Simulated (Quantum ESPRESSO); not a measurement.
# CrRh3: which magnetic order is lowest

Wanted: the moments of CrRh3 and the energy of each order that was tried.

Calculated with Quantum ESPRESSO 7.5; PBE; plane waves with GBRV 1.5 PBE potentials, no spin-orbit coupling.

This is a report of a sequence of runs, with most program output left out.

### 1. Set-up

It takes space group Pm-3m (No. 221, cubic). Conventional cell: a = 3.791 Å, b = 3.791 Å, c = 3.791 Å, α = 90.00°, β = 90.00°, γ = 90.00°. Cr has 12 Rh at 2.68 Å nearest. Rh has 4 Cr at 2.68 Å and 8 Rh at 2.68 Å nearest. Farther neighbours are not listed.

The cell comes from Materials Project 2023-11-01, a database of computed structures, and need not be the stable phase.

### 2. Run 1 (ferro +)

The signs are those of the starting moments on the seeded atoms, the atoms that are given a moment.

ASE passes magmoms on as starting_magnetization. pw.x reads values of 1 or more as Bohr magnetons; where all are smaller, it reads them as fractions of the valence charge.

Contents of pw.py:

```python
from ase import Atoms
from ase.calculators.espresso import Espresso, EspressoProfile

atoms = Atoms(['Cr', 'Rh', 'Rh', 'Rh'],
    cell=[[3.79055306, 0.0, 0.0],
         [0.0, 3.79055306, 0.0],
         [0.0, 0.0, 3.79055306]],
    scaled_positions=[[0.0, 0.0, 0.0],
         [0.0, 0.5, 0.5],
         [0.5, 0.5, 0.0],
         [0.5, 0.0, 0.5]],
    pbc=True,
    magmoms=[2.5, 0.0, 0.0, 0.0])
input_data = {
    'control': {'calculation': 'scf', 'prefix': 'pwscf', 'outdir': './tmp', 'disk_io': 'nowf'},
    'system': {'ecutwfc': 40.0, 'ecutrho': 280.0, 'nbnd': 40, 'occupations': 'smearing', 'smearing': 'fd', 'degauss': 0.00367493, 'nspin': 2},
    'electrons': {'conv_thr': 8e-09, 'electron_maxstep': 150, 'mixing_beta': 0.3},
}
atoms.calc = Espresso(
    profile=EspressoProfile(command='mpirun -n 2 pw.x -nk 2', pseudo_dir='pseudo'),
    pseudopotentials={'Cr': 'cr_pbe_v1.5.uspp.F.UPF', 'Rh': 'rh_pbe_v1.4.uspp.F.UPF'},
    input_data=input_data,
    kpts=(8, 8, 8),
    koffset=(0, 0, 0))
atoms.get_potential_energy()
energy = atoms.calc.results['free_energy']
print(f'free energy: {energy:.6f} eV')
print('site moments (muB):', atoms.get_magnetic_moments().round(3))
```

On the command line:

```
$ OMP_NUM_THREADS=1 python3 pw.py > pw.log
```

Elapsed: 56 s, on 2 MPI ranks of Arm Neoverse V2, shared host; peak memory 0.41 GiB.

Spin moment in the atom's sphere by atom:

```
atom  spin moment in the atom's sphere (μB)
 Cr1                                   1.96
 Rh2                                  -0.23
 Rh3                                  -0.23
 Rh4                                  -0.23
```

This step gave:

* smearing term TS: 0.03041 eV
* magnetization: 1.336 μB
* absolute magnetization: 2.827 μB
* final state: ferrimagnetic

### 3. Run 2, typed as antiferro q=(0,0,1/2) +−

The cell is doubled to 8 atoms to hold this order. The wavevector q is in fractions of the reciprocal vectors of the crystal's primitive cell, as the cells of these inputs are built from it; moments change sign between cells as cos(2π q·R).

Contents of pw.py:

```python
from ase import Atoms
from ase.calculators.espresso import Espresso, EspressoProfile

atoms = Atoms(['Cr', 'Cr', 'Rh', 'Rh', 'Rh', 'Rh', 'Rh', 'Rh'],
    cell=[[3.79055306, 0.0, 0.0],
         [0.0, 3.79055306, 0.0],
         [0.0, 0.0, 7.58110613]],
    scaled_positions=[[0.0, 0.0, 0.0],
         [0.0, 0.0, 0.5],
         [0.0, 0.5, 0.25],
         [0.0, 0.5, 0.75],
         [0.5, 0.5, 0.0],
         [0.5, 0.5, 0.5],
         [0.5, 0.0, 0.25],
         [0.5, 0.0, 0.75]],
    pbc=True,
    magmoms=[2.5, -2.5, 0.0, 0.0, 0.0, 0.0, 0.0, 0.0])
input_data = {
    'control': {'calculation': 'scf', 'prefix': 'pwscf', 'outdir': './tmp', 'disk_io': 'nowf'},
    'system': {'ecutwfc': 40.0, 'ecutrho': 280.0, 'nbnd': 73, 'occupations': 'smearing', 'smearing': 'fd', 'degauss': 0.00367493, 'nspin': 2},
    'electrons': {'conv_thr': 1.6e-08, 'electron_maxstep': 150, 'mixing_beta': 0.3},
}
atoms.calc = Espresso(
    profile=EspressoProfile(command='mpirun -n 2 pw.x -nk 2', pseudo_dir='pseudo'),
    pseudopotentials={'Cr': 'cr_pbe_v1.5.uspp.F.UPF', 'Rh': 'rh_pbe_v1.4.uspp.F.UPF'},
    input_data=input_data,
    kpts=(8, 8, 4),
    koffset=(0, 0, 0))
atoms.get_potential_energy()
energy = atoms.calc.results['free_energy']
print(f'free energy: {energy:.6f} eV')
print('site moments (muB):', atoms.get_magnetic_moments().round(3))
```

Contents of espresso.pwi:

```
&CONTROL
   calculation      = 'scf'
   outdir           = './tmp'
   prefix           = 'pwscf'
   disk_io          = 'nowf'
   pseudo_dir       = 'pseudo'
/
&SYSTEM
   nbnd             = 73
   ecutwfc          = 40.0
   ecutrho          = 280.0
   occupations      = 'smearing'
   degauss          = 0.00367493
   smearing         = 'fd'
   nspin            = 2
   starting_magnetization(1) = 2.5
   starting_magnetization(2) = -2.5
   starting_magnetization(3) = 0.0
   ntyp             = 3
   nat              = 8
   ibrav            = 0
/
&ELECTRONS
   electron_maxstep = 150
   conv_thr         = 1.6e-08
   mixing_beta      = 0.3
/
&IONS
/
&CELL
/
&FCP
/
&RISM
/
ATOMIC_SPECIES
Cr  51.9961 cr_pbe_v1.5.uspp.F.UPF
Cr1 51.9961 cr_pbe_v1.5.uspp.F.UPF
Rh  102.9055 rh_pbe_v1.4.uspp.F.UPF

K_POINTS automatic
8 8 4  0 0 0

CELL_PARAMETERS angstrom
3.79055306000000 0.00000000000000 0.00000000000000
0.00000000000000 3.79055306000000 0.00000000000000
0.00000000000000 0.00000000000000 7.58110613000000

ATOMIC_POSITIONS angstrom
Cr  0.0000000000 0.0000000000 0.0000000000  
Cr1 0.0000000000 0.0000000000 3.7905530650  
Rh  0.0000000000 1.8952765300 1.8952765325  
Rh  0.0000000000 1.8952765300 5.6858295975  
Rh  1.8952765300 1.8952765300 0.0000000000  
Rh  1.8952765300 1.8952765300 3.7905530650  
Rh  1.8952765300 0.0000000000 1.8952765325  
Rh  1.8952765300 0.0000000000 5.6858295975
```

On the command line:

```
$ OMP_NUM_THREADS=1 python3 pw.py > pw.log
```

Elapsed: 6.6 min, on 2 MPI ranks; peak memory 0.85 GiB; 13 min of CPU time.

Spin moment in the atom's sphere by atom:

| atom | spin moment in the atom's sphere (μB) |
| --- | --- |
| Cr1 | 1.81 |
| Cr2 | -1.81 |
| Rh3 | 0.00 |
| Rh4 | 0.00 |
| Rh5 | -0.02 |
| Rh6 | 0.02 |
| Rh7 | 0.00 |
| Rh8 | 0.00 |

Read from the output:

```yaml
smearing_term_ts: 0.07613 eV
magnetization: 0 μB
absolute_magnetization: 4.249 μB
final_state: antiferromagnetic
```

### 4. Start 3: antiferro q=(1/2,1/2,1/2) +−

The cell is doubled to 8 atoms to hold this order.

pw.py: that of step 3 with these lines changed.

```diff
@@ -4,13 +4,13 @@
 atoms = Atoms(['Cr', 'Cr', 'Rh', 'Rh', 'Rh', 'Rh', 'Rh', 'Rh'],
-    cell=[[3.79055306, 0.0, 0.0],
-         [0.0, 3.79055306, 0.0],
-         [0.0, 0.0, 7.58110613]],
+    cell=[[7.58110613, 0.0, 0.0],
+         [3.79055306, 3.79055306, 0.0],
+         [3.79055306, 0.0, 3.79055306]],
     scaled_positions=[[0.0, 0.0, 0.0],
+         [0.5, 0.0, 0.0],
+         [0.5, 0.5, 0.5],
+         [0.0, 0.5, 0.5],
+         [0.0, 0.5, 0.0],
+         [0.5, 0.5, 0.0],
          [0.0, 0.0, 0.5],
-         [0.0, 0.5, 0.25],
-         [0.0, 0.5, 0.75],
-         [0.5, 0.5, 0.0],
-         [0.5, 0.5, 0.5],
-         [0.5, 0.0, 0.25],
-         [0.5, 0.0, 0.75]],
+         [0.5, 0.0, 0.5]],
     pbc=True,
@@ -26,3 +26,3 @@
     input_data=input_data,
-    kpts=(8, 8, 4),
+    kpts=(4, 8, 8),
     koffset=(0, 0, 0))
```

On the command line:

```
$ OMP_NUM_THREADS=1 python3 pw.py > pw.log
```

The job ended after 4.3 min (2 MPI ranks; peak memory 0.7 GiB).

Spin moment in the atom's sphere by atom:

```csv
atom,spin moment in the atom's sphere (μB)
Cr1,2.16
Cr2,-2.16
Rh3,0.00
Rh4,0.00
Rh5,0.00
Rh6,0.00
Rh7,0.00
Rh8,0.00
```

This step gave:

* smearing term TS: 0.06417 eV
* magnetization: 0 μB
* absolute magnetization: 5.251 μB
* final state: antiferromagnetic

### 5. Run 4, typed as antiferro q=(0,1/2,1/2) +−

The cell is doubled to 8 atoms to hold this order.

pw.py: that of step 4 with these lines changed.

```diff
@@ -4,13 +4,13 @@
 atoms = Atoms(['Cr', 'Cr', 'Rh', 'Rh', 'Rh', 'Rh', 'Rh', 'Rh'],
-    cell=[[7.58110613, 0.0, 0.0],
-         [3.79055306, 3.79055306, 0.0],
-         [3.79055306, 0.0, 3.79055306]],
+    cell=[[3.79055306, 0.0, 0.0],
+         [0.0, 7.58110613, 0.0],
+         [0.0, 3.79055306, 3.79055306]],
     scaled_positions=[[0.0, 0.0, 0.0],
-         [0.5, 0.0, 0.0],
-         [0.5, 0.5, 0.5],
+         [0.0, 0.5, 0.0],
+         [0.0, 0.0, 0.5],
          [0.0, 0.5, 0.5],
-         [0.0, 0.5, 0.0],
-         [0.5, 0.5, 0.0],
-         [0.0, 0.0, 0.5],
-         [0.5, 0.0, 0.5]],
+         [0.5, 0.25, 0.0],
+         [0.5, 0.75, 0.0],
+         [0.5, 0.75, 0.5],
+         [0.5, 0.25, 0.5]],
     pbc=True,
@@ -26,3 +26,3 @@
     input_data=input_data,
-    kpts=(4, 8, 8),
+    kpts=(8, 4, 8),
     koffset=(0, 0, 0))
```

On the command line:

```
$ OMP_NUM_THREADS=1 python3 pw.py > pw.log
```

Elapsed: 7.3 min, on 2 MPI ranks; peak memory 0.84 GiB; 15 min of CPU time.

Read from the output:

| Item | Value |
| --- | --- |
| smearing term TS | 0.08913 eV |
| magnetization | 0 μB |
| absolute magnetization | 4.012 μB |
| final state | antiferromagnetic |
| largest moment | 1.745 μB |

### 6. Run 5, typed as no spin polarisation

Contents of pw.py:

```python
from ase import Atoms
from ase.calculators.espresso import Espresso, EspressoProfile

atoms = Atoms(['Cr', 'Rh', 'Rh', 'Rh'],
    cell=[[3.79055306, 0.0, 0.0],
         [0.0, 3.79055306, 0.0],
         [0.0, 0.0, 3.79055306]],
    scaled_positions=[[0.0, 0.0, 0.0],
         [0.0, 0.5, 0.5],
         [0.5, 0.5, 0.0],
         [0.5, 0.0, 0.5]],
    pbc=True)
input_data = {
    'control': {'calculation': 'scf', 'prefix': 'pwscf', 'outdir': './tmp', 'disk_io': 'nowf'},
    'system': {'ecutwfc': 40.0, 'ecutrho': 280.0, 'nbnd': 39, 'occupations': 'smearing', 'smearing': 'fd', 'degauss': 0.00367493},
    'electrons': {'conv_thr': 8e-09, 'electron_maxstep': 150, 'mixing_beta': 0.3},
}
atoms.calc = Espresso(
    profile=EspressoProfile(command='mpirun -n 2 pw.x -nk 2', pseudo_dir='pseudo'),
    pseudopotentials={'Cr': 'cr_pbe_v1.5.uspp.F.UPF', 'Rh': 'rh_pbe_v1.4.uspp.F.UPF'},
    input_data=input_data,
    kpts=(8, 8, 8),
    koffset=(0, 0, 0))
atoms.get_potential_energy()
energy = atoms.calc.results['free_energy']
print(f'free energy: {energy:.6f} eV')
```

On the command line:

```
$ OMP_NUM_THREADS=1 python3 pw.py > pw.log
```

Wall time 32 s (2 MPI ranks); peak memory 0.25 GiB.

Numbers from this step:

- smearing term TS: 0.05033 eV
- final state: non-magnetic (no spin polarisation)

### 7. Ranking

An order is kept where moments of 0.15 μB or more survive with the typed signs; meshes match where a doubled cell samples the same k points as the first cell.

Ferrimagnetic means that a moment over 0.15 μB on a transition or rare-earth metal, induced ones included, opposes the net moment. Orders:

| start | final state | typed order kept | energy over the lowest (meV a seeded atom) | largest site moment (μB) | net moment (μB a cell of the first run) | mesh matched | CPU time (s) |
| --- | --- | --- | --- | --- | --- | --- | --- |
| ferro + | ferrimagnetic | yes | 0 | 1.958 | 1.336 | yes | 112.3 |
| antiferro q=(0,0,1/2) +- | antiferromagnetic | yes | 85.01 | 1.807 | 0 | yes | 786.2 |
| antiferro q=(1/2,1/2,1/2) +- | antiferromagnetic | yes | 0.7181 | 2.156 | 0 | yes | 510 |
| antiferro q=(0,1/2,1/2) +- | antiferromagnetic | yes | 130.1 | 1.745 | 0 | yes | 878 |
| no spin polarisation | non-magnetic | - | 229.2 | 0 | 0 | yes | 63.62 |

### 8. What came out

| Quantity | Value |
| --- | --- |
| lowest state found | ferrimagnetic (from ferro +) |
| largest site moment | 1.96 μB |
| next state with moments | antiferromagnetic, 0.718 meV a seeded atom higher |
| state without moments | 229 meV a seeded atom higher |

The two lowest states lie so close that the mesh, the smearing, the functional or spin–orbit coupling could swap them. Only these 5 starts were compared; other wavevectors, canted and longer-period orders were not.

[Logs and program files are shortened in this print: banners, set-up blocks, solver, clock and traceback lines can be left out without a mark of their own.]

[Logs are printed without paths, hosts, clocks, repeated set-up lines and the standing remarks that a program may print on its own settings, such as how far it seeks lower states.]

[Hosts, paths, dates, database ids (printed as entryN), source tags and the programs' standing remarks are cut or masked in the printed files.]

[Where a cell is said to come from a database of computed structures, the database is the Materials Project.]
